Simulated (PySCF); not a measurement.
F3H5Si3, SMILES [SiH2]([Si](F)(F)F)[SiH3].

Coordinates come from a PBE0-D3(BJ)/def2-SVP optimisation. The values are those of a single conformer.

Calculation: TDA-PBE/def2-SVPD in PySCF.

Vertical excitations. Gas-phase values at a fixed geometry.

Computed excitation energies, oscillator strengths and character:
```tsv
state	energy (eV)	λ (nm)	f	main pairs
S1	6.58	188	0.000	HOMO→LUMO+1 95 %
S2	6.75	184	0.110	HOMO→LUMO 64 %, HOMO→LUMO+2 14 %, HOMO−1→LUMO 11 %
S3	6.98	178	0.120	HOMO→LUMO+2 73 %
S4	7.04	176	0.024	HOMO−1→LUMO 70 %, HOMO→LUMO+3 13 %
S5	7.10	175	0.001	HOMO→LUMO+4 51 %, HOMO−1→LUMO+1 46 %
S6	7.22	172	0.005	HOMO−2→LUMO 85 %
S7	7.25	171	0.069	HOMO→LUMO+3 59 %, HOMO−2→LUMO+1 12 %, HOMO−1→LUMO 11 %
S8	7.46	166	0.029	HOMO−1→LUMO+2 61 %, HOMO−1→LUMO+3 20 %, HOMO−2→LUMO+1 9 %
S9	7.53	165	0.012	HOMO→LUMO+5 59 %, HOMO−2→LUMO+1 20 %, HOMO−1→LUMO+3 14 %
S10	7.57	164	0.014	HOMO→LUMO+4 24 %, HOMO−3→LUMO+1 24 %, HOMO−1→LUMO+1 23 %, HOMO−1→LUMO+4 10 %
T1	5.71	217	0	HOMO→LUMO 98 %
T2	6.03	206	0	HOMO→LUMO+1 97 %
T3	6.35	195	0	HOMO−1→LUMO 87 %
T4	6.40	194	0	HOMO→LUMO+3 61 %, HOMO→LUMO+2 28 %
```
Triplets are in the Tamm–Dancoff approximation.
